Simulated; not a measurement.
# 1T-ZnBrI bilayer (AA) in a perpendicular field, part 4 of 4

Aim: how the 1T-ZnBrI bilayer (AA) screens a field along its normal, and what the field does to its bands. A positive field points along +c.

Plane-wave DFT, PBE-D3(BJ), built-in PAW (the session's first sound run).

So far. Step 20 (Same geometry, cutoff 420 eV, functional HSE06 (run 2)): The dipole is -0.124 e·Å. Step 22 (Response at this level): The induced dipole is that of a conductor 9.69 Å thick.

### Step 23. A changed input

This step: plane-wave DFT, PBE-D3(BJ), built-in PAW.

A run with a changed input: it repeats the earlier run at 0.05 V/Å with scf.mixing.preconditioner to ldos and basis.ecutwfc to 58.8 Ry.

input.yaml

```yaml
crystal:
  lattice:
    - [3.9050221535, 0.0, 0.0]
    - [-1.9525110767, 3.3818483873, 0.0]
    - [0.0, 0.0, 27.5660327639]
  atoms:
    - { symbol: I, position: [0.6666666667, 0.3333333333, 0.3264887653] }
    - { symbol: Zn, position: [0.0, 0.0, 0.3869563519] }
    - { symbol: Br, position: [0.3333333333, 0.6666666667, 0.4391605768] }
    - { symbol: I, position: [0.6666666667, 0.3333333333, 0.5607398589] }
    - { symbol: Zn, position: [0.0, 0.0, 0.621083497] }
    - { symbol: Br, position: [0.3333333333, 0.6666666667, 0.6735112347] }
kpoints:
  mp_grid: { grid: [18, 18, 1] }
  band_path:
    path: [[0, 0, 0], [0.5, 0, 0], [0.33333333, 0.33333333, 0], [0, 0, 0]]
    npoints: 16
hamiltonian:
  xc: pbe
  dispersion: d3bj
scf:
  occupations: { method: fermi_dirac, width: 0.05 }
  convergence: { dr2_threshold: 1.0e-10 }
  mixing: { preconditioner: ldos }
efield:
  axis: 3
  dipole_correction: true
  ramp_position: 0.97
  ramp_width: 0.06
  amplitude: 0.05
output:
  write_potential: true
  write_density: true
  volumetric_format: npy
basis:
  ecutwfc: "58.8 Ry"
```

The run is started by

```sh
dft run input.yaml --threads 4 --pin off --max-ram 12288MiB --backend cpu --events-out ev --progress --plain --runs-dir out
```

Numbers of over 12 decimals in the logs are rounded to 6 here.

Log:

```text
[...]
Crystal: 6 atoms, lattice volume = 364.042 Å³
Basis set: ecut = 800.014756 eV, 18541 PW (Γ)
Bands: 44, of which v1, the nominal top of the filled ones, is band 36 counted from 1 (35 counted from 0)
Symmetry: 6 space group operations
[...]
k-points: 37 of 324 (time reversal used)
[...]
SCF iter   1: F=—  HF=-27236.180345 eV  |F-HF|=—  |Δ(HF+E_count)|=         —  Δρ=1.67e-2  dr2=2.28e0  ethr=3.10e-3  p=0.043 e·Å  D=2.12e-2 V/Å  ΔV_dip=-0.58 eV  dr2_dipole=5.12e-3  V_vac-E_F(+/−)=5.08/4.40 eV  ⟨swp⟩=13.9  Hψ=9850  notcnv=0  defer=20
[...]
SCF iter  14: F=-27235.522495 eV  HF=-27235.522495 eV  |F-HF|=6.55e-11  |Δ(HF+E_count)|=  8.80e-10  Δρ=1.93e-7  dr2=8.17e-11  ethr=1.00e-12  p=-0.015 e·Å  D=-7.53e-3 V/Å  ΔV_dip=0.21 eV  dr2_dipole=7.70e-12  V_vac-E_F(+/−)=5.66/4.19 eV  ⟨swp⟩=13.4  Hψ=7135  notcnv=0
SCF 1 converged in 14 iterations: F = -27235.522495 eV  dr2 = 8.17e-11
[...]
SCF converged after 14 iterations
Free energy (F): -27235.522495 eV
[...]
Internal energy: -27235.522495 eV  (E = F + TS)
E sigma→0 (E₀):  -27235.522495 eV
Fermi energy:    0.444582 eV
Dipole field:    D = -0.007529 V/Å  (p = -0.015147 e·Å, saw-weighted, corrected)
Work function:   not extracted (applied field tilts the vacuum); planar V_es + V_field profile in the machine report
[...]
--- Band table (eV; the first three rows and the last of 37) ---
  k-point 0: bands = [... 32 lower, -0.8240, -0.8240, -0.4335, -0.4335, 1.7272, 2.4499, 3.8226, 4.2964, ... 4 higher]
  k-point 1: bands = [... 32 lower, -1.0010, -0.8492, -0.6062, -0.4577, 1.8606, 2.5357, 3.9822, 4.4516, ... 4 higher]
  k-point 2: bands = [... 32 lower, -1.4097, -1.0208, -0.9187, -0.5243, 2.1514, 2.7166, 4.2830, 4.5734, ... 4 higher]
  k-point 36: bands = [... 32 lower, -2.3215, -1.9251, -1.7324, -1.3823, 2.0268, 2.5763, 4.9721, 5.7350, ... 4 higher]
```

It took 60 s on 4 threads of Intel Xeon Platinum 8488C (Sapphire Rapids), shared host; peak memory 2.4 GiB; 4 min of CPU time.

This step gave:

```
dipole along the normal            : -0.01515 e·Å
gap along the path                 : 1.743 eV
smallest direct gap along the path : 2.161 eV
gap, the smaller of path and mesh  : 1.743 eV
```

The electronic bands at the labelled points (eV, zero at the Fermi level of the run, which the smearing sets inside the gap):

```
  point  band 33  band 34  band 35  band 36  band 37  band 38  band 39  band 40
      Γ    -1.27    -1.27    -0.88    -0.88     1.28     2.01     3.38     3.85
halfway    -2.45    -1.89    -1.63    -1.22     1.77     2.26     3.80     4.39
      M    -2.34    -1.92    -1.91    -1.49     0.87     1.31     3.89     4.27
halfway    -2.50    -2.34    -2.01    -1.84     1.40     1.82     4.66     5.08
      K    -2.77    -2.37    -2.18    -1.83     1.58     2.13     4.53     5.29
halfway    -2.44    -2.17    -1.80    -1.61     1.97     2.39     4.35     4.63
      Γ    -1.27    -1.27    -0.88    -0.88     1.28     2.01     3.38     3.85
```

| quantity | this run | earlier run | difference |
| --- | --- | --- | --- |
| dipole along the normal (e·Å) | -0.01515 | -0.01515 | -1.8e-6 |
| gap along the path (eV) | 1.743 | 1.743 | 6.6e-4 |
| smallest direct gap along the path (eV) | 2.161 | 2.160 | 4.5e-4 |

Nothing in the table moves by 0.01 in its unit (for the dipole 0.5 % and 5e-5 e·Å). The run took 14 SCF cycles against 13.

On this path the gap is indirect, 1.74 eV, with the valence top at Γ and the conduction bottom at M. The least direct gap is 2.16 eV.

### Step 24. The same run with other settings

Another changed input: it repeats the earlier run at 0.05 V/Å with scf.lower_state_search to off, kpoints.mp_grid.shift to [0.5, 0.5, 0.0] and accuracy to low.

input.yaml, as its differences from that of step 23:

```diff
@@ -13,3 +13,3 @@
 kpoints:
-  mp_grid: { grid: [18, 18, 1] }
+  mp_grid: { grid: [18, 18, 1], shift: [0.5, 0.5, 0.0] }
   band_path:
@@ -23,3 +23,3 @@
   convergence: { dr2_threshold: 1.0e-10 }
-  mixing: { preconditioner: ldos }
+  lower_state_search: "off"
 efield:
@@ -34,3 +34,2 @@
   volumetric_format: npy
-basis:
-  ecutwfc: "58.8 Ry"
+accuracy: low
```

Log:

```text
Warning: crystal.symmetry: narrowed to the stabiliser of the k-point mesh — unitary ops 6 → 2; excluded 4 operations that carry a point of the 18×18×1 mesh (shift [0.5, 0.5, 0]) off the mesh (the run samples exactly the mesh kpoints.mp_grid names, as under crystal.symmetry.detect: false, and its converged state has the mesh's symmetry, not the crystal's; ε∞, the Born charges and the force constants of a linear response (`dielectric:` by the response, `phonons.method: dfpt`) are averaged over those of the crystal's operations that the state keeps within a tolerance, where `mesh_tensors`, `unaveraged_element` or `gamma_mean_max_change_ev_ang2` stands beside them; [rest of the remark cut]
[...]
Crystal: 6 atoms, lattice volume = 364.042 Å³
Basis set: ecut = 420 eV, 7209 PW (Γ)
Bands: 44, of which v1, the nominal top of the filled ones, is band 36 counted from 1 (35 counted from 0)
Symmetry: 2 space group operations
k-points: 90 of 324 (time reversal used)
[...]
SCF iter   1: F=—  HF=-27236.175734 eV  |F-HF|=—  |Δ(HF+E_count)|=         —  Δρ=1.67e-2  dr2=2.25e0  ethr=3.10e-3  p=0.043 e·Å  D=2.12e-2 V/Å  ΔV_dip=-0.58 eV  dr2_dipole=5.87e-3  V_vac-E_F(+/−)=5.08/4.40 eV  ⟨swp⟩=14.6  Hψ=24033  notcnv=0  defer=46
[...]
SCF iter  13: F=-27235.513576 eV  HF=-27235.513576 eV  |F-HF|=5.46e-11  |Δ(HF+E_count)|=  9.09e-11  Δρ=1.39e-7  dr2=8.15e-11  ethr=1.00e-12  p=-0.015 e·Å  D=-7.53e-3 V/Å  ΔV_dip=0.21 eV  dr2_dipole=5.65e-12  V_vac-E_F(+/−)=5.66/4.19 eV  ⟨swp⟩=15.2  Hψ=16198  notcnv=0
SCF 1 converged in 13 iterations: F = -27235.513576 eV  dr2 = 8.15e-11
[...]
SCF converged after 13 iterations
Free energy (F): -27235.513576 eV
[...]
Internal energy: -27235.513576 eV  (E = F + TS)
E sigma→0 (E₀):  -27235.513576 eV
Fermi energy:    0.444330 eV
Dipole field:    D = -0.007528 V/Å  (p = -0.015146 e·Å, saw-weighted, corrected)
Work function:   not extracted (applied field tilts the vacuum); planar V_es + V_field profile in the machine report
[...]
--- Band table (eV; the first three rows and the last of 90) ---
  k-point 0: bands = [... 32 lower, -0.9576, -0.8434, -0.5636, -0.4525, 1.8292, 2.5154, 3.9454, 4.4161, ... 4 higher]
  k-point 1: bands = [... 32 lower, -1.3208, -0.9203, -0.9070, -0.5151, 2.0923, 2.6815, 4.2496, 4.5498, ... 4 higher]
  k-point 2: bands = [... 32 lower, -1.5607, -1.3484, -1.0046, -0.6098, 2.3491, 2.8288, 4.3135, 4.7286, ... 4 higher]
  k-point 89: bands = [... 32 lower, -1.8984, -1.4745, -1.4631, -1.0419, 1.3242, 1.7653, 4.3338, 4.7182, ... 4 higher]
```

The job ended after 42 s (4 threads; peak memory 1.8 GiB; 2.7 min of CPU time).

```
                               quantity  this run  earlier run  difference
          dipole along the normal (e·Å)  -0.01515     -0.01515     -4.9e-7
                gap along the path (eV)     1.743        1.743           0
smallest direct gap along the path (eV)     2.160        2.160           0
```

Nothing in the table moves by 0.01 in its unit (for the dipole 0.5 % and 5e-5 e·Å).

The change did no harm here.

### Step 25. Results

| Property | Result |
| --- | --- |
| gap without field | 1.81 eV |
| ionisation energy, upper face | 6.19 eV |
| electron affinity, upper face | 4.39 eV |
| step between the vacuum levels | 0.706 eV |
| equivalent conductor thickness, atoms held | 9.98 Å |
| equivalent conductor thickness, LDA | 10.0 Å |
| equivalent conductor thickness, PBE | 9.97 Å |
| equivalent conductor thickness, r2SCAN | 9.76 Å |
| equivalent conductor thickness, HSE06 | 9.69 Å |

The induced dipole equals that of a perfect conductor 9.98 Å thick, while the outer atoms lie 9.57 Å apart; an out-of-plane ε follows only once a thickness t is chosen, by 1 − 1/ε = 9.98 Å / t. The two faces differ: the vacuum level above lies 0.71 eV higher than the one below. The gap goes from 1.81 eV to 1.42 eV at 0.3 V/Å. Across the functionals the thickness runs from 9.69 to 10.05 Å; those runs use a coarser k-mesh, so they are to be compared with each other. With the field reversed the gap is 1.87 eV at -0.05 V/Å. Semilocal functionals give gaps that are too small, and excitons are not included. Spin-orbit coupling is left out, which matters for the bands of elements this heavy.

[Logs are printed without paths, hosts, clocks, repeated set-up lines and the standing remarks that a program may print on its own settings, such as how far it seeks lower states.]

[Hosts, paths, dates, database ids (printed as entryN), source tags and the programs' standing remarks are cut or masked in the printed files.]

[Maps of the electrostatic potential energy from the program leave out the sawtooth potential of an applied field or a dipole correction, so their vacuum need not be flat; planar profiles and work functions include it.]
